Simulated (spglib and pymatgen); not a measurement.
# HoCuO2 in P6₃/mmc

```cif
data_Cu2Ho2O4
_chemical_formula_sum 'Ho2 Cu2 O4'
_space_group_name_H-M_alt 'P63/mmc'
_space_group_IT_number 194
_space_group_name_Hall '-P 6c 2c'
_cell_length_a 3.49765
_cell_length_b 3.49765
_cell_length_c 11.34678
_cell_angle_alpha 90.000
_cell_angle_beta 90.000
_cell_angle_gamma 120.000
loop_
_atom_site_label
_atom_site_type_symbol
_atom_site_symmetry_multiplicity
_atom_site_Wyckoff_symbol
_atom_site_fract_x
_atom_site_fract_y
_atom_site_fract_z
_atom_site_occupancy
Ho1 Ho 2 a 0.00000 0.00000 0.00000 1
Cu1 Cu 2 c 0.33333 0.66667 0.25000 1
O1 O 4 f 0.33333 0.66667 0.09020 1
```

Question: Describe the stacking of atomic layers parallel to (001) and the surface mesh of an ideal cut.

Answer: Surface mesh 3.498 Å × 3.498 Å, angle 120.0°, area 10.59 Å². The stacking repeats (up to a lateral shift) every 11.347 Å. Layers (atoms within 0.1 Å grouped), per mesh:

```tsv
layer	height (Å)	atoms	gap to next (Å)
1	0.00	Cu	1.81
2	1.81	O	1.02
3	2.84	Ho	1.02
4	3.86	O	1.81
5	5.67	Cu	1.81
6	7.49	O	1.02
7	8.51	Ho	1.02
8	9.53	O	1.81
```

Structure: Materials Project mp-1178161, relaxed with DFT. Analysis: spglib and pymatgen, 0.01 Å.
